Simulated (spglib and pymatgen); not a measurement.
```cif
data_Ba8Mo4O24Tm4
_chemical_formula_sum 'Ba8 Tm4 Mo4 O24'
_space_group_name_H-M_alt 'Fm-3m'
_space_group_IT_number 225
_space_group_name_Hall '-F 4 2 3'
_cell_length_a 8.44791
_cell_length_b 8.44791
_cell_length_c 8.44791
_cell_angle_alpha 90.000
_cell_angle_beta 90.000
_cell_angle_gamma 90.000
loop_
_atom_site_label
_atom_site_type_symbol
_atom_site_symmetry_multiplicity
_atom_site_Wyckoff_symbol
_atom_site_fract_x
_atom_site_fract_y
_atom_site_fract_z
_atom_site_occupancy
Ba1 Ba 8 c 0.25000 0.25000 0.25000 1
Tm1 Tm 4 b 0.50000 0.50000 0.50000 1
Mo1 Mo 4 a 0.00000 0.00000 0.00000 1
O1 O 24 e 0.00000 0.00000 0.23792 1
```

Q: Decompose the zone-centre vibrations into irreducible representations and say which are IR or Raman active.

A: Point group m-3m, 10 atoms in the primitive cell, 30 modes. Γ = A1g + Eg + T1g + 2T2g + 5T1u + T2u. Acoustic: T1u. IR active: 4T1u. Raman active: A1g + Eg + 2T2g. Silent: T1g + T2u. (Labels as in phonopy's character tables, standard setting.)

Structure: Materials Project mp-1205595, relaxed with DFT. (spglib and pymatgen; tolerance 0.01 Å.)
